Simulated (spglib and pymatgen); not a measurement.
Total pair distribution g(r) of the ideal crystal, all pairs weighted alike, broadened by a Gaussian of σ = 0.08 Å:

```
r (Å) | g(r)
      2.0 |  0.00
      2.1 | # 0.06
      2.2 | ######## 0.94
      2.3 | ############################# 3.28
      2.4 | ###################### 2.51
      2.5 | #### 0.42
      2.6 |  0.02
      2.7 |  0.00
      2.8 |  0.00
      2.9 |  0.00
      3.0 |  0.00
      3.1 |  0.00
      3.2 |  0.00
      3.3 |  0.01
      3.4 | # 0.12
      3.5 | ###### 0.62
      3.6 | ################ 1.75
      3.7 | ############################# 3.27
      3.8 | ############################## 3.36
      3.9 | ################# 1.89
      4.0 | ############# 1.51
      4.1 | ################ 1.77
      4.2 | ############## 1.55
      4.3 | ####### 0.80
      4.4 | #### 0.41
      4.5 | ##### 0.61
      4.6 | ####### 0.77
      4.7 | ####### 0.74
      4.8 | ######## 0.92
      4.9 | ########### 1.23
      5.0 | ############ 1.30
      5.1 | ##### 0.57
      5.2 | ## 0.21
      5.3 | ###### 0.68
      5.4 | ############ 1.34
      5.5 | ########## 1.10
      5.6 | ##### 0.51
      5.7 | ####### 0.81
      5.8 | ########### 1.20
      5.9 | ######## 0.93
      6.0 | ######## 0.91
```

To which candidate does the pair distribution belong?
A. RbGaBr4, Pnma (No. 62), a = 11.8303 Å, b = 7.5632 Å, c = 9.9312 Å, α = β = γ = 90.00°
B. RbGa2Au3, Pnma (No. 62), a = 13.6355 Å, b = 5.6935 Å, c = 7.1948 Å, α = β = γ = 90.00°
C. RbBi2Br7, P-1 (No. 2), a = 7.6363 Å, b = 9.6851 Å, c = 10.5541 Å, α = 75.91°, β = 84.18°, γ = 76.79°
D. GaSeBr7, Pc (No. 7), a = 6.7195 Å, b = 6.5802 Å, c = 14.8982 Å, α = γ = 90.00°, β = 102.64°

A, RbGaBr4, Pnma (No. 62), a = 11.8303 Å, b = 7.5632 Å, c = 9.9312 Å, α = β = γ = 90.00°

Other candidates: GaSeBr7, DFT-relaxed, Materials Project mp-23376; RbGa2Au3, DFT-relaxed, Materials Project mp-1191301; RbBi2Br7, DFT-relaxed, Materials Project mp-1105176.

Coordinates from mp-1209533 of the Materials Project (computed, not measured). Analysis: spglib and pymatgen, 0.01 Å.
